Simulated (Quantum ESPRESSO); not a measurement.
**Quadrupole interaction in Cs$_{2}$YTlBr$_{6}$**

```
Cs2TlYBr6
1.0
    0.00000     6.02216     6.02216
    6.02216     0.00000     6.02216
    6.02216     6.02216     0.00000
Cs Y Tl Br
2 1 1 6
Cartesian
  9.03325   9.03325   9.03325
  3.01108   3.01108   3.01108
  0.00000   0.00000   0.00000
  6.02217   6.02216   6.02216
  2.80127   6.02216   6.02216
  9.24306   6.02216   6.02216
  6.02217   2.80127   6.02216
  6.02217   9.24306   6.02216
  6.02217   6.02216   2.80127
  6.02216   6.02216   9.24306
```
The geometry is a computed Materials Project entry, not a measured one. It is Cs2YTlBr6 in Fm-3m; whether this form has been observed was not checked. Stability against distortions was not tested. The run has no spin polarisation.

Convention: |Vzz| is the largest principal value, η_Q = (Vxx − Vyy)/Vzz, |C_Q| = |eQVzz/h|. Cores are frozen. Against all-electron runs on small test molecules, this scheme's |Vzz| missed by −5 % on Br.

Quadrupole moments taken as inputs (sizes, barn, from the tables of PySCF and pymatgen): ¹³³Cs 0.00343, ⁷⁹Br 0.313.

Task: What do the calculations give at each independent site (field gradients by a PBE PAW density (pw.x of a modified build of Quantum ESPRESSO, JTH datasets) with the all-electron reconstruction of Petrilli and co-workers, 20 Ha, k-mesh 4×4×4 through Γ)?

Result: 
| site | site symmetry | Vzz (a.u.) | η_Q | ∣C_Q∣ (MHz) |
|---|---|---|---|---|
| Cs (atoms 1, 2) | -43m | 0 | – | 0 (¹³³Cs) |
| Y (atom 3) | m-3m | 0 | – | – |
| Tl (atom 4) | m-3m | 0 | – | – |
| Br (atoms 5, 6, 7, 8, 9, 10) | 4mm | 1.113 | 0.00 | 81.8 (⁷⁹Br) |
